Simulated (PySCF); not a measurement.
Gas-phase reaction: C4H10 (isobutane) + 5 HNC → 4 CH3CN + CH2NH

Energies from PySCF, thermal terms from the rigid-rotor harmonic-oscillator model, ideal gas at 1 bar. † marks an energy on the PBE0/def2-TZVP geometry and frequencies. MP2 freezes the core. All species are closed-shell singlets. CH2NH: computed as isolated molecules; such fragments, hydroxides, amides, oligomers or adducts are transient or little studied in the gas. MP2 isn't extrapolated to the basis-set limit.

HF/def2-TZVP† gives ΔH°(298 K) = -361 kJ.

Problem. What do LDA/def2-TZVP†, MP2/def2-SVP†, ωB97X-V/def2-TZVP† give?

Solution. LDA/def2-TZVP†: -528 kJ; MP2/def2-SVP†: -473 kJ; ωB97X-V/def2-TZVP†: -436 kJ. For scale, ΔH°(298 K) is -361 kJ at this level, -407 kJ at ωB97M-V/def2-TZVP†, and runs from -676 to -361 kJ over the 18 levels computed.
